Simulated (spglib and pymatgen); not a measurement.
Space group Pnma (No. 62); a = 9.747 Å, b = 7.617 Å, c = 13.449 Å, α = β = γ = 90.00°

| atom | site | symmetry | x | y | z |
|---|---|---|---|---|---|
| Rb | 4c | .m. | 0.4817 | 0.2500 | 0.3272 |
| Rb | 4c | .m. | 0.1217 | 0.2500 | 0.5787 |
| Zn | 4c | .m. | 0.2252 | 0.2500 | 0.9230 |
| Br | 4c | .m. | 0.3150 | 0.2500 | 0.0912 |
| Br | 8d | 1 | 0.1773 | 0.0063 | 0.3463 |
| Br | 4c | .m. | 0.0197 | 0.7500 | 0.0882 |

**Question.** Compute the powder pattern for Cu Kα radiation (λ = 1.54184 Å).

**Answer.** Simulated powder pattern, Cu Kα, λ = 1.54184 Å (kinematic, ideal powder, no thermal factors, no anomalous dispersion; the 30 strongest lines at most, above 1 %, up to 2θ = 90°):

```
2θ (°)  I/Imax (%)    hkl
------  ----------  -----
16.01           29  (102)
16.17           31  (111)
23.02           58  (013)
23.36           61  (020)
25.98           19  (121)
26.51           75  (004)
26.90           40  (022)
28.07           33  (104)
28.26          100  (301)
28.45           98  (122)
29.77           23  (220)
30.47           30  (114)
30.52           80  (221)
30.65           63  (311)
32.18           47  (123)
32.68           20  (222)
34.08           49  (303)
35.39           22  (015)
36.02           41  (223)
38.22           20  (205)
44.66           22  (421)
45.55           19  (324)
45.86           21  (331)
47.04           42  (026)
47.76           47  (040)
48.80           21  (423)
50.84           21  (226)
55.84           28  (514)
56.43           27  (341)
59.97           18  (343)
```

Structure: Materials Project mp-570168, relaxed with DFT. By spglib and pymatgen, symprec 0.01 Å.
